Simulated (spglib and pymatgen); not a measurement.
Space group P2₁/c (No. 14); a = 6.8118 Å, b = 6.0062 Å, c = 6.9417 Å, α = γ = 90.00°, β = 99.48°

```csv
atom,site,symmetry,x,y,z
Tl,4e,1,0.8042,0.4464,0.1846
C,4e,1,0.4293,0.4079,0.4464
O,4e,1,0.5111,0.2490,0.3670
O,4e,1,0.2441,0.4272,0.4466
```

Task: List the strongest reflections for Ag Kα radiation (λ = 0.560885 Å).

Result: Simulated powder pattern, Ag Kα, λ = 0.560885 Å (kinematic, ideal powder, no thermal factors, no anomalous dispersion; the 30 strongest lines at most, above 1 %, up to 2θ = 30°):

```
2θ (°)  d (Å)  I/Imax (%)             hkl
------  -----  ----------  --------------
7.12    4.515          12           (011)
7.18    4.478          13           (110)
8.14    3.951          53        (-1 1 1)
9.01    3.572         100           (111)
9.40    3.423          17           (002)
9.58    3.359          26           (200)
9.82    3.276          47        (-1 0 2)
10.72   3.003          22           (020)
11.30   2.847          42        (-2 1 1)
11.71   2.750          22           (021)
12.35   2.606          13        (-1 2 1)
12.45   2.586         9.4           (112)
14.39   2.239          34     (220)+(300)
14.50   2.222          15           (202)
14.56   2.214          21        (-1 2 2)
15.11   2.133          28           (013)
15.63   2.062         9.8           (221)
15.85   2.034          14        (-3 0 2)
16.55   1.949          10           (113)
16.61   1.941          19        (-2 1 3)
16.75   1.925          13           (311)
16.81   1.919          12           (130)
17.97   1.796          15  (-3 2 1)+(320)
18.07   1.786          11           (222)
18.68   1.728          14  (-1 0 4)+(032)
19.17   1.684         9.1        (-3 2 2)
19.68   1.641         9.1           (132)
19.77   1.633          11        (-4 1 1)
22.05   1.467         9.5           (041)
22.49   1.438          13  (313)+(-2 2 4)
```

Coordinates from mp-556745 of the Materials Project (computed, not measured). Analysis: spglib and pymatgen, 0.01 Å.
